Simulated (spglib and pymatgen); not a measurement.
CeB₂Ir₃: one structure

Space group P6/mmm (No. 191); a = 5.569 Å, b = 5.569 Å, c = 3.049 Å, α = 90.00°, β = 90.00°, γ = 120.00°

```
atom  site  symmetry       x       y       z
----  ----  --------  ------  ------  ------
Ce      1a     6/mmm  0.0000  0.0000  0.0000
B       2c      -6m2  0.3333  0.6667  0.0000
Ir      3g       mmm  0.5000  0.5000  0.5000
```

Question: Which lines does a powder of this crystal give with Cu Kα radiation (λ = 1.54184 Å)?

Answer: Simulated powder pattern, Cu Kα, λ = 1.54184 Å (kinematic, ideal powder, no thermal factors, no anomalous dispersion; the 30 strongest lines at most, above 1 %, up to 2θ = 90°):

```tsv
2θ (°)	I/Imax (%)	hkl
18.40	4.5	(1 0 -1 0)
29.29	22	(0001)
34.81	50	(1 0 -1 1)
37.29	100	(2 0 -2 0)
44.04	30	(1 1 -2 1)
48.10	40	(2 0 -2 1)
59.04	22	(2 1 -3 1)
60.75	8.7	(0002)
65.65	9.1	(3 0 -3 1)
67.24	19	(2 2 -4 0)
73.48	29	(2 0 -2 2)
74.99	10	(2 2 -4 1)
78.00	10	(3 1 -4 1)
79.49	12	(4 0 -4 0)
86.87	8.1	(4 0 -4 1)
```

Coordinates from mp-11593 of the Materials Project (computed, not measured). Worked out with spglib and pymatgen to 0.01 Å.
